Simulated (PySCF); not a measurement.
Gas-phase reaction: 3 ZrCl2(OH)2 + 3 HCl + O3 ⇌ 3 ZrCl3OH + 3 H2O2

Energies from PySCF, thermal terms from the rigid-rotor harmonic-oscillator model, ideal gas at 1 bar. S°(298 K) at PBE0/def2-TZVP differs from the NASA 1993 table for H2O2 (-8 J/mol/K); whether the harmonic model or the table's entry is off was not settled. † marks an energy on the PBE0/def2-TZVP geometry and frequencies. CCSD(T) freezes the core. All species are closed-shell singlets. Zr: scalar-relativistic def2 core potential, no spin-orbit coupling. No R ln 2 is added for the mirror-image form of H2O2. ZrCl2(OH)2, ZrCl3OH: computed as isolated molecules; such fragments, hydroxides, amides, oligomers or adducts are transient or little studied in the gas. CCSD(T) isn't extrapolated to the basis-set limit; its ΔH°(298 K) is 136.5 kJ in def2-SVP and 113.0 kJ in def2-TZVPP. The harmonic model lacks anharmonicity and excited electronic states, which grow with temperature; levels with a mode under 35 cm⁻¹ are left out. Strong static correlation: O3. Internal rotation in H2O2 is treated as a harmonic vibration of one conformer, which makes the entropy rough. Soft modes under 120 cm⁻¹ make the harmonic entropy rough for ZrCl2(OH)2, ZrCl3OH. Warning, large T1 diagnostic: O3 (CCSD(T)/def2-SVP†, CCSD(T)/def2-TZVPP†).

ΔH° and ΔS° at 298 K: CCSD(T)/def2-SVP† 136 kJ, -143 J/K; CCSD(T)/def2-TZVPP† 113 kJ, -143 J/K; M06-2X/def2-TZVP† 46 kJ, -143 J/K.

With the heat capacities included, give log10 K (1 bar) at 800, 1000, 1400, 1800, 2500 K from CCSD(T)/def2-SVP†, CCSD(T)/def2-TZVPP†, M06-2X/def2-TZVP†.


```json
[
 {"T (K)": "800", "CCSD(T)/def2-SVP†": "-16.9", "CCSD(T)/def2-TZVPP†": "-15.4", "M06-2X/def2-TZVP†": "-11.0"},
 {"T (K)": "1000", "CCSD(T)/def2-SVP†": "-15.3", "CCSD(T)/def2-TZVPP†": "-14.0", "M06-2X/def2-TZVP†": "-10.6"},
 {"T (K)": "1400", "CCSD(T)/def2-SVP†": "-13.5", "CCSD(T)/def2-TZVPP†": "-12.6", "M06-2X/def2-TZVP†": "-10.1"},
 {"T (K)": "1800", "CCSD(T)/def2-SVP†": "-12.5", "CCSD(T)/def2-TZVPP†": "-11.8", "M06-2X/def2-TZVP†": "-9.9"},
 {"T (K)": "2500", "CCSD(T)/def2-SVP†": "-11.5", "CCSD(T)/def2-TZVPP†": "-11.0", "M06-2X/def2-TZVP†": "-9.7"}
]
```
